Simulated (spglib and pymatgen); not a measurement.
Space group Pnma (No. 62); a = 12.076 Å, b = 8.570 Å, c = 7.774 Å, α = β = γ = 90.00°

| atom | site | symmetry | x | y | z |
|---|---|---|---|---|---|
| La | 8d | 1 | 0.1727 | 0.0000 | 0.0554 |
| Zr | 4c | .m. | 0.0095 | 0.2500 | 0.5750 |
| Se | 8d | 1 | 0.4245 | 0.0359 | 0.1761 |
| Se | 4c | .m. | 0.1907 | 0.2500 | 0.3571 |
| Se | 4c | .m. | 0.0047 | 0.2500 | 0.9435 |
| Se | 4c | .m. | 0.2087 | 0.7500 | 0.3387 |

Q: List all atoms of the conventional cell.

A: 32 atoms, in fractional coordinates:

```csv
atom,x,y,z
La,0.1727,0.0000,0.0554
La,0.1727,0.5000,0.0554
La,0.3273,0.0000,0.5554
La,0.3273,0.5000,0.5554
La,0.6727,0.0000,0.4446
La,0.6727,0.5000,0.4446
La,0.8273,0.0000,0.9446
La,0.8273,0.5000,0.9446
Zr,0.0095,0.2500,0.5750
Zr,0.4905,0.7500,0.0750
Zr,0.5095,0.2500,0.9250
Zr,0.9905,0.7500,0.4250
Se,0.0755,0.5359,0.6761
Se,0.0755,0.9641,0.6761
Se,0.4245,0.0359,0.1761
Se,0.4245,0.4641,0.1761
Se,0.5755,0.5359,0.8239
Se,0.5755,0.9641,0.8239
Se,0.9245,0.0359,0.3239
Se,0.9245,0.4641,0.3239
Se,0.1907,0.2500,0.3571
Se,0.3093,0.7500,0.8571
Se,0.6907,0.2500,0.1429
Se,0.8093,0.7500,0.6429
Se,0.0047,0.2500,0.9435
Se,0.4953,0.7500,0.4435
Se,0.5047,0.2500,0.5565
Se,0.9953,0.7500,0.0565
Se,0.2087,0.7500,0.3387
Se,0.2913,0.2500,0.8387
Se,0.7087,0.7500,0.1613
Se,0.7913,0.2500,0.6613
```

The structure is the DFT-relaxed one (GGA, GGA+U or r2SCAN) of Materials Project entry mp-1200409. Worked out with spglib and pymatgen to 0.01 Å.
